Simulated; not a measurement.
Diatomic AlF, closed-shell singlet (the spin of the measured ground state).

Seven points along R, fitted to fifth degree in 1/R; most abundant isotopes. Runs in def2 and cc sets follow the lowest solution found near the PBE0 minimum. The singlet is held restricted.

Run with an electronic-structure code (Gaussian orbitals). Values without a source in brackets are computed.

Energies at BHLYP/def2-TZVPP:

```json
[
 {"R (Å)": "1.547294", "E (hartree)": "-342.34842532"},
 {"R (Å)": "1.588888", "E (hartree)": "-342.35281086"},
 {"R (Å)": "1.627155", "E (hartree)": "-342.35467785"},
 {"R (Å)": "1.670412", "E (hartree)": "-342.35480475"},
 {"R (Å)": "1.713670", "E (hartree)": "-342.35327412"},
 {"R (Å)": "1.763583", "E (hartree)": "-342.34993153"},
 {"R (Å)": "1.821814", "E (hartree)": "-342.34446164"}
]
```

### Question
With a reduced mass of 11.1485 u, find the minimum, the force constant and the constants.

### Answer
A fifth-degree polynomial in 1/R puts the minimum at r_e = 1.6513 Å with force constant 429 N/m. Then ω_e = (1/2πc)√(k/μ) = 809 cm⁻¹ and B_e = h/(8π²cμr_e²) = 0.5545 cm⁻¹; the cubic and quartic terms give α_e = 0.0050 and ω_e x_e = 4.7 cm⁻¹.

The program is a code for electronic structure.
